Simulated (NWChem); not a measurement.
|  | SMILES | formula | geometry optimised at |
|---|---|---|---|
| A | O[C@H]1C[C@@H]1F | C3H5FO | PBE0/def2-SVP |
| B | FC1COC1 | C3H5FO | PBE0/def2-SVP |
| C | CCBC | C3H9B | B3LYP/6-31G* (spherical d) |
| D | CO/C=C/F | C3H5FO | PBE0/def2-SVP |

### Question
Rank by dipole moment, lowest first, as NWChem gives it at PBE/def2-SVP. Flexible species stand in one conformer each, which need not be the lowest.

### Answer
C (0.58 D), B (1.16 D), D (1.93 D), A (2.20 D)
